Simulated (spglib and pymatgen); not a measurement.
The cell below is in an arbitrary setting: basis, origin, orientation and order of atoms are not standard.

```cif
data_H16Mo2N4O8
_chemical_formula_sum 'H16 Mo2 N4 O8'
_space_group_name_H-M_alt 'P 1'
_space_group_IT_number 1
_cell_length_a 8.22623
_cell_length_b 7.84760
_cell_length_c 12.61698
_cell_angle_alpha 31.454
_cell_angle_beta 107.945
_cell_angle_gamma 126.839
loop_
_space_group_symop_operation_xyz
  'x, y, z'
loop_
_atom_site_label
_atom_site_type_symbol
_atom_site_fract_x
_atom_site_fract_y
_atom_site_fract_z
_atom_site_occupancy
H1 H 0.90399 0.01266 0.11598 1
H2 H 0.70619 0.81166 0.41978 1
H3 H 0.44319 0.31796 0.90598 1
H4 H 0.95699 0.31326 0.16898 1
H5 H 0.22539 0.66016 0.68818 1
H6 H 0.16699 0.50636 0.62978 1
H7 H 0.38479 0.16416 0.84758 1
H8 H 0.87229 0.20996 0.33508 1
H9 H 0.97049 0.47146 0.68168 1
H10 H 0.39129 0.85606 0.10248 1
H11 H 0.21889 0.96826 0.43328 1
H12 H 0.72879 0.26196 0.19158 1
H13 H 0.65319 0.51106 0.36678 1
H14 H 0.63969 0.35286 0.85408 1
H15 H 0.88139 0.56236 0.34418 1
H16 H 0.73789 0.61436 0.20068 1
Mo1 Mo 0.13549 0.13366 0.59828 1
Mo2 Mo 0.47469 0.69066 0.93748 1
N1 N 0.14599 0.65216 0.60878 1
N2 N 0.46419 0.17216 0.92698 1
N3 N 0.81459 0.14926 0.27738 1
N4 N 0.79559 0.67506 0.25838 1
O1 O 0.38389 0.42876 0.40568 1
O2 O 0.66729 0.27756 0.68908 1
O3 O 0.22689 0.25426 0.68968 1
O4 O 0.38329 0.57006 0.84608 1
O5 O 0.22629 0.39556 0.13008 1
O6 O 0.98149 0.30416 0.44428 1
O7 O 0.94289 0.54676 0.84668 1
O8 O 0.62869 0.52016 0.09148 1
```

Determine the space group and list the independent atoms.

Monoclinic, point group 2/m, Pearson symbol mS60; the primitive cell holds 30 atoms. Sites, in one of the equivalent choices of origin:

Space group C2/m (No. 12); a = 12.7634 Å, b = 6.6690 Å, c = 7.8476 Å, α = 90.00°, β = 117.18°, γ = 90.00°

```tsv
atom	site	symmetry	x	y	z
H	4i	m	0.0672	0.5000	0.2022
H	4i	m	0.4237	0.0000	0.1502
H	8j	1	0.0265	0.3746	0.3497
H	4i	m	0.1381	0.0000	0.0942
H	8j	1	0.2104	0.1242	0.3077
H	4i	m	0.0797	0.0000	0.2480
Mo	4i	m	0.1696	0.0000	0.7215
N	4i	m	0.0095	0.5000	0.2629
N	4i	m	0.1591	0.0000	0.2400
O	4i	m	0.0782	0.0000	0.8421
O	8j	1	0.1417	0.2205	0.5756
O	4i	m	0.1764	0.5000	0.1080
```

The structure is the DFT-relaxed one (GGA, GGA+U or r2SCAN) of Materials Project entry mp-1194494. (spglib and pymatgen; tolerance 0.01 Å.)
